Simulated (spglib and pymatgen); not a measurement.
**Ca₂FeReO₆ in P2₁/c**

Space group P2₁/c (No. 14); a = 5.3851 Å, b = 5.5565 Å, c = 9.3656 Å, α = γ = 90.00°, β = 124.94°

| atom | site | symmetry | x | y | z |
|---|---|---|---|---|---|
| Ca | 4e | 1 | 0.2634 | 0.0517 | 0.2510 |
| Fe | 2b | -1 | 0.5000 | 0.5000 | 0.5000 |
| Re | 2c | -1 | 0.0000 | 0.0000 | 0.5000 |
| O | 4e | 1 | 0.1601 | 0.4748 | 0.2455 |
| O | 4e | 1 | 0.3368 | 0.2994 | 0.0444 |
| O | 4e | 1 | 0.2426 | 0.7907 | 0.0457 |

### Question
Do the factor-group analysis of the Γ-point phonons.

### Answer
Point group 2/m, 20 atoms in the primitive cell, 60 modes. Γ = 12Ag + 12Bg + 18Au + 18Bu. Acoustic: Au + 2Bu. IR active: 17Au + 16Bu. Raman active: 12Ag + 12Bg. Silent: none. (Labels as in phonopy's character tables, standard setting.)

### Question
Can this crystal be polar, piezoelectric or chiral, and how many independent tensor components has it?

### Answer
```
Property                                                                                                     Value
------------------------  ----------------------------------------------------------------------------------------
Point group                                                                                                    2/m
Centre of inversion                                                                                            yes
Chiral (Sohncke) group                                                                                          no
Spontaneous polarisation                                                                                 forbidden
Dielectric tensor                                                       4 independent; non-zero ε11, ε22, ε33, ε13
Piezoelectric tensor                                                                                      all zero
Elastic tensor            13 independent; non-zero C11, C12, C13, C15, C22, C23, C25, C33, C35, C44, C46, C55, C66
```

(Cartesian frame: b along y, a along x; Voigt indices.)

Coordinates from mp-31763 of the Materials Project (computed, not measured). (spglib and pymatgen; tolerance 0.01 Å.)
